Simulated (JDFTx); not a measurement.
An input for JDFTx (a modified build) (ZrOs(100), linear PCM (GLSSA13), water, 1 M NaF; bohr, hartree) and the course of its log:

```
lattice \
  6.1916687501 0.0000000000 0.0000000000 \
  0.0000000000 6.1916687501 0.0000000000 \
  0.0000000000 0.0000000000 42.7078104165
coords-type Lattice
ion Os 0.0000000000 0.0000000000 -0.0724887170 0
ion Os 0.0000000000 0.0000000000 0.0724887170 0
ion Zr 0.5000000000 0.5000000000 -0.1418200223 0
ion Zr 0.5000000000 0.5000000000 0.0000000000 0
ion Zr 0.5000000000 0.5000000000 0.1418200223 0
ion-species pseudo/os_pbe_v1.2.upf
ion-species pseudo/zr_pbe_v1.upf
elec-cutoff 20 100
elec-ex-corr gga-PBE
coulomb-interaction Slab 001
coulomb-truncation-embed 0 0 0
kpoint-folding 6 6 1
elec-smearing Fermi 0.01
elec-n-bands 46
target-mu -0.122743
electronic-scf nIterations 100 energyDiffThreshold 1e-07
fluid LinearPCM
pcm-variant GLSSA13
fluid-solvent H2O
fluid-cation Na+ 1
fluid-anion F- 1
fluid-minimize nIterations 400 knormThreshold 1e-12
wavefunction read f0.wfns
elec-initial-eigenvals f0.eigenvals
elec-initial-fillings read f0.fillings
fluid-initial-state f0.fluidState
dump-name f0_u3.$VAR
dump End State Ecomponents EigStats BandEigs Forces ElecDensity IonicPositions Fillings Kpoints Dtot FluidDebug BoundCharge FluidDensity
```

```
[one cycle in 5 is shown, and the last three; fluid-solver lines are left out]
	FillingsUpdate:  mu: -0.122743000  nElectrons: 67.245873
SCF: Cycle:  0   G: -317.383799034377148   dG: +1.499e-01   |Residual|: 3.379e-02   |deigs|: 3.217e-07
	FillingsUpdate:  mu: -0.122743000  nElectrons: 67.740079
SCF: Cycle:  5   G: -317.523412646503061   dG: -9.937e-04   |Residual|: 9.769e-03   |deigs|: 1.796e-04
	FillingsUpdate:  mu: -0.122743000  nElectrons: 67.898883
SCF: Cycle: 10   G: -317.528851577094599   dG: +1.726e-03   |Residual|: 5.937e-03   |deigs|: 2.242e-04
	FillingsUpdate:  mu: -0.122743000  nElectrons: 67.747052
SCF: Cycle: 15   G: -317.518788225024650   dG: +2.398e-04   |Residual|: 1.081e-02   |deigs|: 3.669e-04
	FillingsUpdate:  mu: -0.122743000  nElectrons: 67.367915
SCF: Cycle: 20   G: -317.447322790825751   dG: +5.008e-02   |Residual|: 2.647e-02   |deigs|: 1.744e-03
	FillingsUpdate:  mu: -0.122743000  nElectrons: 67.073627
SCF: Cycle: 25   G: -317.362380846416499   dG: +9.521e-02   |Residual|: 3.823e-02   |deigs|: 2.534e-03
	FillingsUpdate:  mu: -0.122743000  nElectrons: 67.832314
SCF: Cycle: 30   G: -317.528895188163460   dG: -3.605e-02   |Residual|: 6.463e-03   |deigs|: 2.012e-03
	FillingsUpdate:  mu: -0.122743000  nElectrons: 66.412553
SCF: Cycle: 35   G: -316.729575203430272   dG: +1.092e-01   |Residual|: 7.540e-02   |deigs|: 1.272e-03
	FillingsUpdate:  mu: -0.122743000  nElectrons: 67.482348
SCF: Cycle: 40   G: -317.443083345195305   dG: -6.316e-02   |Residual|: 2.565e-02   |deigs|: 1.469e-03
	FillingsUpdate:  mu: -0.122743000  nElectrons: 67.506928
SCF: Cycle: 45   G: -317.475124399213882   dG: -1.889e-02   |Residual|: 2.140e-02   |deigs|: 7.675e-04
	FillingsUpdate:  mu: -0.122743000  nElectrons: 67.309199
SCF: Cycle: 50   G: -317.380590868445040   dG: +7.846e-02   |Residual|: 3.354e-02   |deigs|: 2.040e-03
	FillingsUpdate:  mu: -0.122743000  nElectrons: 66.907096
SCF: Cycle: 55   G: -317.303297181187702   dG: -7.638e-03   |Residual|: 4.477e-02   |deigs|: 3.371e-04
	FillingsUpdate:  mu: -0.122743000  nElectrons: 67.027260
SCF: Cycle: 60   G: -317.210474492664730   dG: -1.864e+00   |Residual|: 4.769e-02   |deigs|: 1.968e-02
	FillingsUpdate:  mu: -0.122743000  nElectrons: 66.448704
SCF: Cycle: 65   G: -317.102697068579459   dG: +2.065e-01   |Residual|: 6.246e-02   |deigs|: 3.977e-03
	FillingsUpdate:  mu: -0.122743000  nElectrons: 65.588802
SCF: Cycle: 70   G: -316.454481059468662   dG: -8.044e-01   |Residual|: 9.841e-02   |deigs|: 8.979e-03
	FillingsUpdate:  mu: -0.122743000  nElectrons: 62.079943
SCF: Cycle: 75   G: -309.337504441192152   dG: +7.838e+00   |Residual|: 2.538e-01   |deigs|: 4.947e-02
	FillingsUpdate:  mu: -0.122743000  nElectrons: 60.837713
SCF: Cycle: 80   G: -304.773383707669268   dG: -4.076e-02   |Residual|: 3.225e-01   |deigs|: 1.761e-04
	FillingsUpdate:  mu: -0.122743000  nElectrons: 68.305686
SCF: Cycle: 85   G: -317.430386110733082   dG: +6.174e-02   |Residual|: 2.652e-02   |deigs|: 2.602e-03
	FillingsUpdate:  mu: -0.122743000  nElectrons: 68.537605
SCF: Cycle: 90   G: -317.321617114582068   dG: +2.153e-01   |Residual|: 3.848e-02   |deigs|: 6.523e-03
	FillingsUpdate:  mu: -0.122743000  nElectrons: 66.577989
SCF: Cycle: 95   G: -317.036983403201305   dG: -1.702e+00   |Residual|: 6.438e-02   |deigs|: 1.693e-02
	FillingsUpdate:  mu: -0.122743000  nElectrons: 65.872681
SCF: Cycle: 97   G: -316.764797965584023   dG: +2.497e-01   |Residual|: 8.595e-02   |deigs|: 4.346e-03
	FillingsUpdate:  mu: -0.122743000  nElectrons: 66.062454
SCF: Cycle: 98   G: -316.772798231466140   dG: -8.000e-03   |Residual|: 7.754e-02   |deigs|: 2.176e-03
	FillingsUpdate:  mu: -0.122743000  nElectrons: 65.972403
SCF: Cycle: 99   G: -316.706270192679938   dG: +6.653e-02   |Residual|: 8.103e-02   |deigs|: 9.668e-04
SCF: None of the convergence criteria satisfied after 100 iterations.
IonicMinimize: Iter:   0  G: -316.706270192679938  |grad|_K:  0.000e+00
IonicMinimize: Converged (|grad|_K<1.000000e-04).
```

This run gave no converged result. The electronic loop ended without meeting its threshold, so the last energy, electron count and forces aren't results.
